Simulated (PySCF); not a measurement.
C3H9Al, SMILES C[CH](C)[AlH2].

Coordinates come from a ωB97X-D3(BJ)/def2-SVP optimisation. The structure was generated by enumeration; whether it is a known compound was not checked.

All values below come from ωB97X/def2-TZVP (PySCF).

Symmetry labels are those of the subgroup Cs that the program uses (full group Cs).

Computed valence orbital energies around the gap with their symmetry:
| orbital | symmetry | energy (eV) |
|---|---|---|
| HOMO−7 | A' | -14.98 |
| HOMO−6 | A" | -13.83 |
| HOMO−5 | A' | -13.34 |
| HOMO−4 | A" | -13.25 |
| HOMO−3 | A" | -11.97 |
| HOMO−2 | A' | -11.89 |
| HOMO−1 | A" | -10.75 |
| HOMO | A' | -9.55 |
| LUMO | A' | 0.49 |
| LUMO+1 | A' | 2.54 |
| LUMO+2 | A' | 3.34 |
| LUMO+3 | A" | 3.71 |
